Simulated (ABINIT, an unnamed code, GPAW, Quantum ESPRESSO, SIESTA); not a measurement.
## One structure in several programs: Mg6SiSn (P1, 8 atoms in the cell)

Self-consistent single point, at a second geometry (lattice scaled by 0.98). First geometry:

```xyz
8
Lattice="5.1541 0.0000 0.0000 0.0000 3.0418 5.5056 0.0000 -3.0418 5.5056" Properties=species:S:1:pos:R:3 pbc="T T T"
Mg    -0.0005     1.4507     6.5025
Mg    -0.0349    -1.4708     6.5394
Mg    -0.0096    -0.0013     3.6720
Mg     2.5837     1.5319     4.5778
Mg     2.5891    -1.5151     4.5638
Mg     2.5852     0.0033     1.8832
Si     2.5647    -0.0134     7.0548
Sn     0.0304     0.0148     9.2510
```

Shared settings, as the unnamed code writes them: kpoints.mp_grid.grid = 3 3 3; scf.occupations.method = gaussian; scf.occupations.width = 0.1 eV. Potentials and cutoffs stand in the table.

```
code                                                                                                                                      model  ΔF from the first geometry (meV/atom)  pressure (GPa)  largest force (eV/Å)       cutoff
----------------  -----------------------------------------------------------------------------------------------------------------------------  -------------------------------------  --------------  --------------------  -----------
unnamed                                                                                                         PBEsol, PAW files made with PBE                                    2.0            1.81                 0.254      default
GPAW                                                                                      PBEsol, GPAW PAW datasets PBEsol (made by gpaw-setup)                                    1.9            1.78                 0.261       850 eV
Quantum ESPRESSO                                                                           PBEsol, GBRV 1.5 ultrasoft (PBESOL) pseudopotentials                                    2.0            1.79                 0.253        40 Ry
ABINIT                                                           PBEsol, norm-conserving pseudopotentials (PseudoDojo nc-sr-04 PBEsol standard)                                    2.5            1.86                 0.258        42 Ha
SIESTA            GGA PBEsol, numerical atomic orbitals DZP, PseudoDojo PBEsol standard norm-conserving potentials (rewritten from UPF to PSML)                                   21.6            4.73                 0.519  grid 400 Ry
```

Size of the force on each atom (eV/Å): Sizes of forces hide their directions.

| code | Mg1 | Mg2 | Mg3 | Mg4 | Mg5 | Mg6 | Si7 | Sn8 |
|---|---|---|---|---|---|---|---|---|
| unnamed code | 0.253 | 0.237 | 0.087 | 0.081 | 0.064 | 0.155 | 0.254 | 0.100 |
| GPAW | 0.261 | 0.243 | 0.090 | 0.083 | 0.063 | 0.150 | 0.243 | 0.117 |
| Quantum ESPRESSO | 0.253 | 0.237 | 0.088 | 0.081 | 0.065 | 0.155 | 0.252 | 0.101 |
| ABINIT | 0.258 | 0.239 | 0.092 | 0.078 | 0.066 | 0.157 | 0.257 | 0.098 |
| SIESTA | 0.330 | 0.349 | 0.116 | 0.086 | 0.132 | 0.259 | 0.519 | 0.117 |

The spread over the programs that give each value: ΔF from the first geometry within 19.7 meV/atom; pressure within 2.95 GPa; largest force within 0.266 eV/Å.

SIESTA uses small atom-centred bases, whose incompleteness enters pressures, forces and empty levels differently from a plane-wave cutoff. The unnamed code's pressure is given at a fixed set of plane waves, as the other plane-wave codes print theirs. In the pressure, SIESTA (by 2.93) lies more than 1 GPa from the median of the plane-wave programs. In the force vectors, SIESTA (by 0.268) lies more than 0.08 eV/Å from the median of the plane-wave programs.

The shared mesh is coarse (it stands for a supercell whose shortest vector is 15 Å), so the values are not converged in it.

The starting cell comes from a database of computed structures (which also holds hypothetical and non-ambient phases and stackings), without a prior relaxation at this level. Its atoms were displaced at random from the sites of space group no. 38. For this run, on top of that: lattice scaled by 0.98.

Left out of this page: CP2K (unsound by tests on forces, stress, charge or solver warnings).

Keys are those of the unnamed code.
